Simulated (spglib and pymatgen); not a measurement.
**TlGaSe₂ structure problem**

```
CELL_PARAMETERS angstrom
     -4.11393     4.11393     3.26639
      4.11393    -4.11393     3.26639
      4.11393     4.11393    -3.26639
ATOMIC_POSITIONS crystal
  Tl 0.25000 0.25000 0.00000
  Tl 0.75000 0.75000 0.00000
  Ga 0.25000 0.75000 0.50000
  Ga 0.75000 0.25000 0.50000
  Se 0.84080 0.65920 0.50000
  Se 0.15920 0.34080 0.50000
  Se 0.65920 0.15920 0.81840
  Se 0.34080 0.84080 0.18160
```

Question: Give the reciprocal lattice vectors (with 2π) and the volume of the Brillouin zone.

Answer: rows in 1/Å:
```
0.0000  0.7636  0.9618
0.7636  0.0000  0.9618
0.7636  0.7636  0.0000
```

Zone volume 1.122 Å⁻³.

Question: Reduce the Γ-centred 8×8×8 Monkhorst–Pack mesh by symmetry and time reversal: how many points are left?

Answer: 59 of 512.

Coordinates from mp-9580 of the Materials Project (computed, not measured). Worked out with spglib and pymatgen to 0.01 Å.
